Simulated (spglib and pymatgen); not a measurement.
# CsPPbSe₄ in Pnma

Space group Pnma (No. 62); a = 18.8777 Å, b = 7.2213 Å, c = 6.7719 Å, α = 90.00°, β = 90.00°, γ = 90.00°

```json
[
 {"atom": "Cs", "site": "4c", "symmetry": ".m.", "x": "0.2075", "y": "0.2500", "z": "0.5496"},
 {"atom": "P", "site": "4c", "symmetry": ".m.", "x": "0.0946", "y": "0.7500", "z": "0.2820"},
 {"atom": "Pb", "site": "4c", "symmetry": ".m.", "x": "0.4818", "y": "0.2500", "z": "0.2902"},
 {"atom": "Se", "site": "4c", "symmetry": ".m.", "x": "0.3416", "y": "0.2500", "z": "0.0556"},
 {"atom": "Se", "site": "8d", "symmetry": "1", "x": "0.1165", "y": "0.5018", "z": "0.0973"},
 {"atom": "Se", "site": "4c", "symmetry": ".m.", "x": "0.0202", "y": "0.2500", "z": "0.6486"}
]
```

All Cs atoms are moved by 0.15 Å along [001], the rest is kept.

### Question
What space group results, and how do the sites split?

### Answer
Orthorhombic, point group mm2 (order 4, from 8), Pearson symbol oP28. Geometry alone; nothing is said of energy. Sites in one of the equivalent settings:

Space group Pmn2₁ (No. 31); a = 7.2213 Å, b = 18.8777 Å, c = 6.7719 Å, α = 90.00°, β = 90.00°, γ = 90.00°

```csv
atom,site,symmetry,x,y,z
Cs,2a,m..,0.0000,0.4575,0.9283
Cs,2a,m..,0.5000,0.0425,0.0274
P,2a,m..,0.0000,0.1554,0.7820
P,2a,m..,0.5000,0.3446,0.2180
Pb,2a,m..,0.0000,0.2318,0.2902
Pb,2a,m..,0.0000,0.7318,0.2098
Se,2a,m..,0.0000,0.0916,0.0556
Se,2a,m..,0.0000,0.5916,0.4444
Se,4b,1,0.2518,0.3665,0.4027
Se,4b,1,0.2482,0.1335,0.5973
Se,2a,m..,0.0000,0.2702,0.8514
Se,2a,m..,0.5000,0.2298,0.1486
```

Coordinates from mp-1193277 of the Materials Project (computed, not measured). Worked out with spglib and pymatgen to 0.01 Å.
